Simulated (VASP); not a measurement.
# LaBi2ClO4: what each functional gives for the gap, part 2 of 3

How does the band gap of LaBi2ClO4 depend on the functional? The starting structure is a cell with measured lattice constants from the literature and the atomic positions of a computed structure of the Materials Project. The atoms were first relaxed with LDA in that cell, in a run that isn't shown, and the relaxed structure is the one below. Meshes and data sets differ where the inputs say so.

VASP 6.6.1.

Results so far: LDA 1.076 eV; PBE 1.217 eV.

## Step 4: Bands with r2SCAN

Level of this step: r2SCAN; plane waves and PAW (Bi_d, La, Cl, O) (VASP).

r2SCAN adds the kinetic-energy density, costs more than a GGA and is run with LASPH.

Contents of INCAR:

```
SYSTEM = LaBi2ClO4
PREC = Accurate
ENCUT = 460
EDIFF = 1E-06
NELM = 100
ISMEAR = 0
SIGMA = 0.03
LREAL = .FALSE.
ALGO = Normal
METAGGA = R2SCAN
LASPH = .TRUE.
NBANDS = 56
LORBIT = 11
LWAVE = .FALSE.
LCHARG = .FALSE.
KPAR = 8
```

Contents of POSCAR:

```
LaBi2ClO4
1.0
    3.9863000000      0.0000000000      0.0000000000
    0.0000000000      3.9863000000      0.0000000000
    0.0000000000      0.0000000000      9.1063000000
Bi La Cl O
2 1 1 4
Direct
    0.5000000000      0.5000000000      0.7212144630
    0.5000000000      0.5000000000      0.2787855370
    0.0000000000      0.0000000000      0.0000000000
    0.0000000000      0.0000000000      0.5000000000
    0.5000000000      0.0000000000      0.8370285475
    0.5000000000      0.0000000000      0.1629714525
    0.0000000000      0.5000000000      0.8370285475
    0.0000000000      0.5000000000      0.1629714525
```

Contents of KPOINTS:

```
Automatic mesh
0
Gamma
6 6 4
0 0 0
```

Contents of KPOINTS_OPT:

```
Line mode
8
Line-mode
Reciprocal
  0.00000000   0.00000000   0.00000000 GAMMA
  0.00000000   0.50000000   0.00000000 X

  0.00000000   0.50000000   0.00000000 X
  0.50000000   0.50000000   0.00000000 M

  0.50000000   0.50000000   0.00000000 M
  0.00000000   0.00000000   0.00000000 GAMMA

  0.00000000   0.00000000   0.00000000 GAMMA
  0.00000000   0.00000000   0.50000000 Z

  0.00000000   0.00000000   0.50000000 Z
  0.00000000   0.50000000   0.50000000 R

  0.00000000   0.50000000   0.50000000 R
  0.50000000   0.50000000   0.50000000 A

  0.50000000   0.50000000   0.50000000 A
  0.00000000   0.00000000   0.50000000 Z

  0.00000000   0.50000000   0.00000000 X
  0.00000000   0.50000000   0.50000000 R

  0.50000000   0.50000000   0.00000000 M
  0.50000000   0.50000000   0.50000000 A
```

The projector-augmented-wave data sets are Bi_d, La, Cl and O (PBE family, release 64).

The run is started by

```sh
> mpirun -np 8 vasp_std
```

Numbers of over 12 decimals in the logs are rounded to 6 here.

Output:

```text
[banner, memory and clock lines left out]
running    8 mpi-ranks, on    1 nodes
[...]
[... a notice as in an earlier step ...]

|                                                                             |
|               ----> ADVICE to this user running VASP <----                  |
|                                                                             |
|     You enforced a specific xc type in the INCAR file but a different       |
|     [... a line on the potential file left out ...]
|     I HOPE YOU KNOW WHAT YOU ARE DOING!                                     |
|                                                                             |

 LDA part: xc-table for (None), standard interpolation
 POSCAR, INCAR and KPOINTS ok, starting setup
[...]
entering main loop
       N       E                     dE             d eps       ncg     rms          rms(c)
DAV:   1     0.730796833670E+03    0.73080E+03   -0.30336E+04  3888   0.165E+03
DAV:   2    -0.456880019644E+02   -0.77648E+03   -0.68252E+03  3600   0.449E+02
[...]
DAV:  15    -0.194207163526E+03    0.56928E-05   -0.26449E-05  4928   0.251E-02    0.668E-03
DAV:  16    -0.194207163411E+03    0.11528E-06   -0.43513E-06  3872   0.925E-03
   1 F= -.19420716E+03 E0= -.19420716E+03  d E =-.137249E-31
 Start KPOINTS_OPT (optional k-point list driver)
k-point batch [1-30\72]
       N       E                     dE             ncg
DAV:   1     0.122243834041E+05   -0.22673E+05     3952
DAV:   2    -0.105133905909E+05   -0.22738E+05     3504
DAV:   3    -0.152891420080E+05   -0.47758E+04     4080
DAV:   4    -0.156255029011E+05   -0.33636E+03     4632
[...]
DAV:   9    -0.156472091363E+05   -0.48720E-04     5648
DAV:  10    -0.156472091377E+05   -0.14240E-05     2728
DAV:  11    -0.156472091380E+05   -0.28662E-06     2408
[...]
k-point batch [61-72\72]
       N       E                     dE             ncg
DAV:   1     0.361987649572E+05   -0.21237E+05     1512
DAV:   2     0.270191338948E+05   -0.91796E+04     1408
DAV:   3     0.251119898306E+05   -0.19071E+04     1600
DAV:   4     0.249821408165E+05   -0.12985E+03     1912
[...]
DAV:   8     0.249744015056E+05   -0.45401E-03     1944
DAV:   9     0.249744014790E+05   -0.26546E-04     2328
DAV:  10     0.249744014782E+05   -0.76960E-06     1200
```

Run time: 6.5 min. Hardware: 8 MPI ranks of AMD EPYC 7R43, shared host; peak memory 3.4 GiB.

From OUTCAR (step 4):

```text
  Total       -1.1500844     -1.1500844      0.8134101      0.0000000      0.0000000      0.0000000
  in kB      -12.7338100    -12.7338100      9.0061300      0.0000000      0.0000000      0.0000000
  external PRESSURE =      -5.4871633 kB  Pullay stress =       0.0000000 kB

 POSITION                                       TOTAL-FORCE (eV/Angst)
 -----------------------------------------------------------------------------------
      1.99315      1.99315      6.56760        -0.000000     -0.000000     -0.222023
      1.99315      1.99315      2.53870         0.000000      0.000000      0.222023
      0.00000      0.00000      0.00000         0.000000      0.000000     -0.000000
      0.00000      0.00000      4.55315         0.000000      0.000000     -0.000000
      1.99315      0.00000      7.62223         0.000000      0.000000     -0.119443
      1.99315      0.00000      1.48407         0.000000      0.000000      0.119443
      0.00000      1.99315      7.62223         0.000000     -0.000000     -0.119443
      0.00000      1.99315      1.48407        -0.000000     -0.000000      0.119443
 -----------------------------------------------------------------------------------
    total drift:                               -0.000000     -0.000000      0.000000

  FREE ENERGIE OF THE ION-ELECTRON SYSTEM (eV)
  ---------------------------------------------------
  free  energy   TOTEN  =      -194.2071634107 eV

  energy  without entropy=     -194.2071634107  energy(sigma->0) =     -194.20716341

[... 2 parts as in an earlier step ...]

[... 1 further part left out ...]
[key lines of the parts left out:]
E-fermi :   4.8153
```

r2SCAN gives a least gap of 1.580 eV, and a least direct gap of 1.962 eV. The least gap is +0.504 eV from that of LDA.

## Step 5: Bands with TB-mBJ

TB-mBJ is a local potential fitted to gaps: it costs far less than a hybrid but gives no energy. Its energies, forces and stress mean nothing.

INCAR, as its differences from that of step 4:

```diff
@@ -4,3 +4,3 @@
 EDIFF = 1E-06
-NELM = 100
+NELM = 150
 ISMEAR = 0
@@ -9,3 +9,3 @@
 ALGO = Normal
-METAGGA = R2SCAN
+METAGGA = MBJ
 LASPH = .TRUE.
```

POSCAR is that of step 4.

KPOINTS is that of step 4.

KPOINTS_OPT is that of step 4.

The run is started by

```sh
> mpirun -np 8 vasp_std
```

Output:

```text
[banner, memory and clock lines left out]
running    8 mpi-ranks, on    1 nodes
[...]
[... a notice as in an earlier step ...]

 [... a notice as in an earlier step ...]

 LDA part: xc-table for (None), standard interpolation
 POSCAR, INCAR and KPOINTS ok, starting setup
[...]
entering main loop
       N       E                     dE             d eps       ncg     rms          rms(c)
DAV:   1     0.370920869308E+04    0.37092E+04   -0.29693E+04  3960   0.170E+03
DAV:   2     0.299085880866E+04   -0.71835E+03   -0.65045E+03  3624   0.477E+02
DAV:   3     0.283978864700E+04   -0.15107E+03   -0.14352E+03  3824   0.194E+02
DAV:   4     0.282673132217E+04   -0.13057E+02   -0.12746E+02  4664   0.589E+01
[...]
DAV:  82     0.272762848156E+04   -0.99872E+02   -0.31760E+03  4192   0.355E+02    0.732E+01
DAV:  83     0.281211120997E+04    0.84483E+02   -0.12408E+03  5624   0.493E+02    0.744E+01
DAV:  84     0.274729594113E+04   -0.64815E+02   -0.21408E+03  5848   0.133E+02BRMIX: very serious problems
[...]
4.181986
 WARNING: Sub-Space-Matrix is not hermitian in DAV            2
  -7.443318
 WARNING: Sub-Space-Matrix is not hermitian in DAV            3
   14.186854
 WARNING: Sub-Space-Matrix is not hermitian in DAV            4
  -3.236785
 WARNING: Sub-Space-Matrix is not hermitian in DAV            5
 -0.693486
 WARNING: Sub-Space-Matrix is not hermitian in DAV            6
 -2.393837767465392E-002
 WARNING: Sub-Space-Matrix is not hermitian in DAV            7
  -32.970869
 WARNING: Sub-Space-Matrix is not hermitian in DAV            8
  -4.258877
 WARNING: Sub-Space-Matrix is not hermitian in DAV            9
  -212282.242394894
 WARNING: Sub-Space-Matrix is not hermitian in DAV           10
  -145831.424717708
 WARNING: Sub-Space-Matrix is not hermitian in DAV           11
  -91933.0175538493
 WARNING: Sub-Space-Matrix is not hermitian in DAV           12
  -4013.43021356756
 WARNING: Sub-Space-Matrix is not hermitian in DAV           13
  -102459.477164328
 WARNING: Sub-Space-Matrix is not hermitian in DAV           14
  -13478.6038353008
 WARNING: Sub-Space-Matrix is not hermitian in DAV           15
  -271743.307369434
 WARNING: Sub-Space-Matrix is not hermitian in DAV           16
  -25585.1393524504
Abort(1) on node <host> (rank 1 in comm 0): application called MPI_Abort(MPI_COMM_WORLD, 1) - process 1
```

Elapsed: 10 min, on 8 MPI ranks.

The log as kept lacks single lines of electronic cycles.

VASP stopped with an error.

## Step 6: Bands with LDA + spin-orbit coupling

Spin-orbit coupling is switched on in this step. This run uses a 4×4×2 mesh.

Contents of INCAR:

```
SYSTEM = LaBi2ClO4
PREC = Accurate
ENCUT = 460
EDIFF = 1E-06
NELM = 100
ISMEAR = 0
SIGMA = 0.03
LREAL = .FALSE.
ALGO = Normal
GGA = CA
LNONCOLLINEAR = .TRUE.
MAGMOM = 0 0 0 0 0 0 0 0 0 0 0 0 0 0 0 0 0 0 0 0 0 0 0 0
NBANDS = 88
GGA_COMPAT = .FALSE.
LASPH = .TRUE.
LSORBIT = .TRUE.
LMAXMIX = 6
LORBIT = 11
LWAVE = .FALSE.
LCHARG = .FALSE.
KPAR = 4
NCORE = 2
```

POSCAR is that of step 5.

Contents of KPOINTS:

```
Automatic mesh
0
Gamma
4 4 2
0 0 0
```

KPOINTS_OPT is that of step 5.

PAW data sets: Bi_d, La, Cl and O (LDA family, release 64).

The run is started by

```sh
> mpirun -np 8 vasp_ncl
```

Output:

```text
[banner, memory and clock lines left out]
running    8 mpi-ranks, on    1 nodes
[...]
LDA part: xc-table for (Slater(with rela. corr.)+CA(PZ))
 , standard interpolation
 POSCAR, INCAR and KPOINTS ok, starting setup
[...]
entering main loop
       N       E                     dE             d eps       ncg     rms          rms(c)
DAV:   1     0.988910411355E+03    0.98891E+03   -0.29365E+04  2296   0.210E+03
DAV:   2     0.212680672509E+03   -0.77623E+03   -0.71090E+03  2208   0.594E+02
DAV:   3    -0.197147789437E+02   -0.23240E+03   -0.20547E+03  2520   0.285E+02
DAV:   4    -0.641111850437E+02   -0.44396E+02   -0.42377E+02  3008   0.114E+02
[...]
DAV:  15    -0.575028235244E+02    0.47850E-06   -0.20508E-04  3776   0.725E-02    0.110E-02
DAV:  16    -0.575028220028E+02    0.15216E-05   -0.22894E-05  3176   0.348E-02    0.245E-03
DAV:  17    -0.575028226819E+02   -0.67910E-06   -0.61158E-06  2880   0.141E-02
   1 F= -.57502823E+02 E0= -.57502823E+02  d E =-.351619E-25  mag=    -0.0000    -0.0000     0.0000
 Start KPOINTS_OPT (optional k-point list driver)
k-point batch [1-12\72]
       N       E                     dE             ncg
DAV:   1     0.656194336396E+04   -0.63438E+04     2296
DAV:   2    -0.265267715112E+04   -0.92146E+04     2184
DAV:   3    -0.532175401332E+04   -0.26691E+04     2536
DAV:   4    -0.582897389767E+04   -0.50722E+03     3200
[...]
DAV:  11    -0.587218499228E+04   -0.32159E-04     3576
DAV:  12    -0.587218499647E+04   -0.41927E-05     2888
DAV:  13    -0.587218499690E+04   -0.42380E-06     1840
[...]
k-point batch [61-72\72]
       N       E                     dE             ncg
DAV:   1     0.639074945212E+04   -0.19307E+05     2304
DAV:   2    -0.268243348167E+04   -0.90732E+04     2184
DAV:   3    -0.531952312198E+04   -0.26371E+04     2472
DAV:   4    -0.584407273850E+04   -0.52455E+03     3128
[...]
DAV:  11    -0.589343508299E+04   -0.45575E-04     3552
DAV:  12    -0.589343509049E+04   -0.74980E-05     3040
DAV:  13    -0.589343509113E+04   -0.63464E-06     1800
```

Wall time 4.1 min (8 MPI ranks); peak memory 3.5 GiB.

OUTCAR, selected parts (step 6):

```text
  Total       -5.2108725     -5.2108725     -2.9858272      0.0000000     -0.0000000      0.0000000
  in kB      -57.6951251    -57.6951251    -33.0592761      0.0000000     -0.0000000      0.0000000
  external PRESSURE =     -49.4831754 kB  Pullay stress =       0.0000000 kB

 POSITION                                       TOTAL-FORCE (eV/Angst)
 -----------------------------------------------------------------------------------
      1.99315      1.99315      6.56760        -0.000000      0.000000     -0.148653
      1.99315      1.99315      2.53870        -0.000000      0.000000      0.148653
      0.00000      0.00000      0.00000        -0.000000      0.000000     -0.000000
      0.00000      0.00000      4.55315        -0.000000      0.000000     -0.000000
      1.99315      0.00000      7.62223        -0.000000      0.000000      0.056960
      1.99315      0.00000      1.48407        -0.000000     -0.000000     -0.056960
      0.00000      1.99315      7.62223         0.000000      0.000000      0.056960
      0.00000      1.99315      1.48407         0.000000      0.000000     -0.056960
 -----------------------------------------------------------------------------------
    total drift:                                0.000000      0.000000      0.000000

  FREE ENERGIE OF THE ION-ELECTRON SYSTEM (eV)
  ---------------------------------------------------
  free  energy   TOTEN  =       -57.5028226819 eV

  energy  without entropy=      -57.5028226819  energy(sigma->0) =      -57.50282268

 magnetization (x)
# of ion       s       p       d       f       tot
--------------------------------------------------
    1       -0.000   0.000   0.000   0.000  -0.000
    2       -0.000   0.000   0.000   0.000  -0.000
    3        0.000   0.000   0.000   0.000   0.000
    4        0.000   0.000   0.000   0.000   0.000
    5        0.000   0.000   0.000   0.000   0.000
    6       -0.000   0.000   0.000   0.000  -0.000
    7       -0.000   0.000   0.000   0.000   0.000
    8       -0.000  -0.000   0.000   0.000  -0.000
--------------------------------------------------
tot         -0.000   0.000   0.000   0.000   0.000

 magnetization (y)
# of ion       s       p       d       f       tot
--------------------------------------------------
    1        0.000   0.000   0.000   0.000   0.000
    2        0.000   0.000   0.000   0.000   0.000
    3       -0.000  -0.000  -0.000   0.000  -0.000
    4        0.000   0.000   0.000   0.000   0.000
    5        0.000  -0.000   0.000   0.000  -0.000
    6        0.000  -0.000   0.000   0.000  -0.000
    7       -0.000   0.000   0.000   0.000   0.000
    8       -0.000   0.000   0.000   0.000   0.000
--------------------------------------------------
tot         -0.000   0.000  -0.000   0.000   0.000

 magnetization (z)
# of ion       s       p       d       f       tot
--------------------------------------------------
    1       -0.000   0.000   0.000   0.000   0.000
    2       -0.000   0.000   0.000   0.000  -0.000
    3        0.000   0.000  -0.000  -0.000  -0.000
    4        0.000  -0.000   0.000   0.000  -0.000
    5       -0.000   0.000   0.000   0.000  -0.000
    6       -0.000  -0.000   0.000   0.000  -0.000
    7        0.000   0.000   0.000   0.000   0.000
    8        0.000   0.000   0.000   0.000   0.000
--------------------------------------------------
tot         -0.000  -0.000  -0.000  -0.000  -0.000

[... 1 part as in an earlier step ...]

[... 2 further parts left out ...]
[key lines of the parts left out:]
E-fermi :   4.7741
```

LDA + spin-orbit coupling gives a least gap of 0.977 eV, and a least direct gap of 1.395 eV. The least gap is -0.099 eV from that of LDA, on another mesh, which alone can move a gap by some hundredths of an eV.

[end of part 2 of 3]

[Lines on the potential files, build, host, timing and source positions are cut from VASP's logs without a mark.]

[Logs are printed without paths, hosts, clocks, repeated set-up lines and the standing remarks that a program may print on its own settings, such as how far it seeks lower states.]

[Hosts, paths, dates, database ids (printed as entryN), source tags and the programs' standing remarks are cut or masked in the printed files.]
